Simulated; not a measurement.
Input and output of a self-consistent single point for Cd (P-3m1, 2 atoms in the cell) (unnamed code).

Level of theory: PBE (plane waves, PAW; the unnamed code).

```yaml
crystal:
  lattice:
    - [1.48553, -2.57301, 0.00000]
    - [1.48553, 2.57301, 0.00000]
    - [0.00000, 0.00000, 5.60314]
  atoms:
    - { symbol: Cd, position: [0.33333, 0.66667, 0.25892] }
    - { symbol: Cd, position: [0.66667, 0.33333, 0.75000] }
```

Reference input (self-consistent single point, DFT, PBE, plane waves, default PAW files): basis.ecutwfc = 420 eV; kpoints.mp_grid.grid = 13 13 6; hamiltonian.xc = pbe; hamiltonian.pseudopotentials = {kind: paw} (the program's default PAW files); scf.occupations.method = gaussian; scf.occupations.width = 0.1 eV. This run's input differs from it in these lines:

Input for the unnamed code:
```diff
@@ -11,3 +11,3 @@
 kpoints:
-  mp_grid: { grid: [13, 13, 6] }
+  mp_grid: { grid: [17, 17, 8] }
 hamiltonian:
@@ -16,3 +16,3 @@
 scf:
-  occupations: { method: gaussian, width: 0.1 }
+  occupations: { method: gaussian, width: 0.05 }
 output:
```

Output, abridged:

```
SCF iter   1: F=—  HF=-16508.870022 eV  |F-HF|=—  |Δ(HF+E_count)|=         —  Δρ=7.10e-4  dr2=2.75e-4  ethr=1.77e-3  ⟨swp⟩=5.9  Hψ=22116  notcnv=0
all-band conjugate gradients solve this SCF's bands
preconditioner: auto → Resta (q_TF=auto, 2.697 Å⁻¹)
SCF iter   2: F=—  HF=-16508.870602 eV  |F-HF|=—  |Δ(HF+E_count)|=   5.80e-4  Δρ=4.25e-4  dr2=8.78e-5  ethr=6.88e-7  ⟨swp⟩=2.5  Hψ=11534  notcnv=0
   [... lines left out ...]
SCF iter   4: F=—  HF=-16508.870627 eV  |F-HF|=—  |Δ(HF+E_count)|=   1.72e-8  Δρ=3.79e-5  dr2=3.42e-7  ethr=7.06e-9  ⟨swp⟩=2.0  Hψ=8533  notcnv=0
iter 5 did not close the SCF: its close was put off for the readings that it lacked (scf_convergence_deferred on its scf_iter line)
SCF iter   5: F=-16508.870627 eV  HF=-16508.870627 eV  |F-HF|=2.03e-8  |Δ(HF+E_count)|=   8.41e-8  Δρ=8.80e-6  dr2=1.71e-8  ethr=8.54e-10  ⟨swp⟩=2.0  Hψ=9477  notcnv=0
SCF iter   6: F=-16508.870627 eV  HF=-16508.870627 eV  |F-HF|=1.46e-11  |Δ(HF+E_count)|=   2.21e-8  Δρ=1.64e-6  dr2=1.12e-9  ethr=4.28e-11  ⟨swp⟩=2.0  Hψ=16487  notcnv=0
SCF 1 converged in 6 iterations: F = -16508.870627 eV  dr2 = 1.12e-9
Free energy (F): -16508.870627 eV
Internal energy: -16508.869860 eV  (E = F + TS)
E sigma→0 (E₀):  -16508.870243 eV
Entropy (-TS):   -0.000767 eV (-0.384 meV/atom)
Fermi energy:    14.920466 eV
--- Forces (eV/Å), atoms counted from 1 ---
  atom   1  Cd    -0.00000000     0.00000000    -0.11331310
  atom   2  Cd     0.00000000    -0.00000000     0.11331310
--- Stress (GPa, compression-positive) ---
        3.911421      -0.000000      -0.000000
        0.000000       3.911421      -0.000000
       -0.000000      -0.000000       2.615736
  P = ⅓ Tr σ = 3.4795 GPa (34.795 kbar)
  The stress holds the Pulay correction. Without it, at fixed plane waves, as pw.x and ABINIT print it: P = 3.4135 GPa
```

The run converged in 6 iterations. Against the reference run the free energy goes up by 8.6 meV/atom, the pressure goes from 3.34 to 3.48 GPa and the largest force goes from 0.103 to 0.113 eV/Å.

The starting cell has typed, rounded lattice constants, without a prior relaxation at this level. Its lattice was rescaled by up to half a per cent. One atom was moved a little off its site on purpose. With a pressure of about 3 GPa the cell is away from its equilibrium volume at this level. The unnamed code's pressure includes its estimate of the finite-basis (Pulay) stress.
